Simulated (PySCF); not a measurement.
Gas-phase reaction: 3 SnH3F → 2 SnH4 + SnHF3

Method: PySCF energies (xtb for GFN2) plus ideal-gas RRHO corrections (1 bar). † marks an energy on the PBE0/def2-TZVP geometry and frequencies; other levels use their own. MP2 and CCSD(T) freeze the core. All species are closed-shell singlets. Sn: scalar-relativistic def2 core potential, no spin-orbit coupling. SnH3F, SnHF3: computed as isolated molecules; such fragments, hydroxides, amides, oligomers or adducts are transient or little studied in the gas. MP2 isn't extrapolated to the basis-set limit. CCSD(T) isn't extrapolated to the basis-set limit.

PBE0/def2-TZVP gives ΔH°(298 K) = -4 kJ.

**Question.** What do CCSD(T)/def2-TZVPP†, GFN2-xTB, MP2/def2-SVP† give?

**Answer.** CCSD(T)/def2-TZVPP†: -9 kJ; GFN2-xTB: 20 kJ; MP2/def2-SVP†: -13 kJ. For scale, ΔH°(298 K) is -4 kJ at this level, -4 kJ at ωB97M-V/def2-TZVP†, and runs from -13 to 20 kJ over the 18 levels computed († marks an energy on the PBE0/def2-TZVP geometry).
